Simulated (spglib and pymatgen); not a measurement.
SmBS3 structure problem

This cell was written in a non-standard basis with a shifted origin.

```
SmBS3
1.0
   -4.35042    -4.29262    11.52642
   -8.63079    -3.07001     5.60483
    7.73740    -4.96729     2.64956
B S Sm
4 12 4
Direct
  0.84369   0.81845   0.30333
  0.04201   0.62013   0.60501
  0.05575   0.10639   0.30333
  0.25407   0.90807   0.60501
  0.52246   0.30060   0.47687
  0.25346   0.06960   0.75331
  0.74602   0.07704   0.75331
  0.89810   0.23516   0.81021
  0.43201   0.10277   0.24457
  0.58495   0.44983   0.24457
  0.76753   0.76725   0.40905
  0.98758   0.64568   0.81021
  0.16794   0.96532   0.04037
  0.02990   0.29316   0.47687
  0.92047   0.11431   0.40905
  0.25742   0.37584   0.04037
  0.18333   0.64873   0.93725
  0.30965   0.52241   0.31093
  0.44827   0.88379   0.93725
  0.57459   0.75747   0.31093
```

### Question
Find the space group, the conventional cell and the occupied Wyckoff positions.

### Answer
Orthorhombic, point group mm2, Pearson symbol oP20; the primitive cell holds 20 atoms. Sites, in one of the equivalent choices of origin:

Space group Pna2₁ (No. 33); a = 7.408 Å, b = 6.056 Å, c = 8.868 Å, α = β = γ = 90.00°

| atom | site | symmetry | x | y | z |
|---|---|---|---|---|---|
| Sm | 4a | 1 | 0.1175 | 0.0632 | 0.7418 |
| B | 4a | 1 | 0.3560 | 0.0992 | 0.0719 |
| S | 4a | 1 | 0.1735 | 0.8322 | 0.4445 |
| S | 4a | 1 | 0.2053 | 0.8651 | 0.0430 |
| S | 4a | 1 | 0.0037 | 0.3882 | 0.2328 |

Structure: Materials Project mp-972448, relaxed with DFT. By spglib and pymatgen, symprec 0.01 Å.
